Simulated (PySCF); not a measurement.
Gas-phase reaction: ZrCl3OH → ZrOCl2 + HCl

Computed with PySCF and rigid-rotor harmonic-oscillator thermochemistry at 1 bar. † marks an energy on the PBE0/def2-TZVP geometry and frequencies. MP2 freezes the core. All species are closed-shell singlets. B3LYP is the form with VWN-RPA correlation. Zr: scalar-relativistic def2 core potential, no spin-orbit coupling. ZrCl3OH, ZrOCl2: computed as isolated molecules; such fragments, hydroxides, amides, oligomers or adducts are transient or little studied in the gas. MP2 isn't extrapolated to the basis-set limit.

MP2/def2-TZVPP† gives ΔH°(298 K) = 273 kJ.

What do BLYP/def2-TZVP†, B3LYP/def2-TZVP†, HF/def2-TZVP† give?

BLYP/def2-TZVP†: 275 kJ; B3LYP/def2-TZVP†: 294 kJ; HF/def2-TZVP†: 332 kJ. For scale, ΔH°(298 K) is 273 kJ at this level, 309 kJ at ωB97M-V/def2-TZVP†, and runs from 273 to 412 kJ over the 18 levels computed.
